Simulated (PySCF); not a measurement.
Gas-phase reaction: 2 SiH + 2 CH4 + C4H8 (cis-2-butene) = 2 (CH3)3Si

Method: PySCF energies plus ideal-gas RRHO corrections (1 bar). † marks an energy on the PBE0/def2-TZVP geometry and frequencies; other levels use their own. MP2 freezes the core. Open shells (unrestricted): SiH (multiplicity 2), (CH3)3Si (multiplicity 2); the rest are closed-shell singlets. Spin-orbit splitting is ignored; it lowers the true energy and changes the entropy of SiH. B3LYP is the form with VWN-RPA correlation. (CH3)3Si: computed as isolated molecules; such fragments, hydroxides, amides, oligomers or adducts are transient or little studied in the gas. MP2 isn't extrapolated to the basis-set limit.

B3LYP/def2-TZVP† gives ΔH°(298 K) = -484 kJ.

Q: What do MP2/def2-SVP†, ωB97X-V/def2-TZVP†, PBE/def2-SVP give?

A: MP2/def2-SVP†: -508 kJ; ωB97X-V/def2-TZVP†: -560 kJ; PBE/def2-SVP: -530 kJ. For scale, ΔH°(298 K) is -484 kJ at this level, -536 kJ at ωB97M-V/def2-TZVP†, and runs from -644 to -311 kJ over the 19 levels computed.
